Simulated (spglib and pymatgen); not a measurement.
A powder of Ba$_{8}$Zr$_{3}$(SbO$_{6}$)$_{4}$ is tetragonal.

Simulated powder pattern, Cu Kα, λ = 1.54184 Å (kinematic, ideal powder, no thermal factors, no anomalous dispersion; the 18 strongest lines at most, above 1 %, up to 2θ = 90°):

```csv
2θ (°),I/Imax (%)
18.28,6.5
24.29,4.4
30.04,100
30.12,49
37.04,8.2
42.88,15
43.12,30
53.29,18
53.44,36
62.43,17
62.62,8.5
70.65,7.5
71.00,7.0
71.04,7.0
78.89,7.8
86.48,8.2
86.69,7.9
86.81,7.8
```

Problem. Assign Miller indices and find the cell.

Solution. Centring I, a = b = 8.3923 Å, c = 16.8741 Å, α = β = γ = 90.00°. Lines: 18.28° (112), 24.29° (211), 30.04° (204), 30.12° (220), 37.04° (224), 42.88° (008), 43.12° (400), 53.29° (228), 53.44° (424), 62.43° (408), 62.62° (440), 70.65° (2 0 12), 71.00° (604), 71.04° (620), 78.89° (448), 86.48° (4 2 12), 86.69° (628), 86.81° (644). The structure behind the pattern has space group I4/mmm (No. 139); the lines alone need not fix it.

The structure is the DFT-relaxed one (GGA, GGA+U or r2SCAN) of Materials Project entry mp-667372. (spglib and pymatgen; tolerance 0.01 Å.)
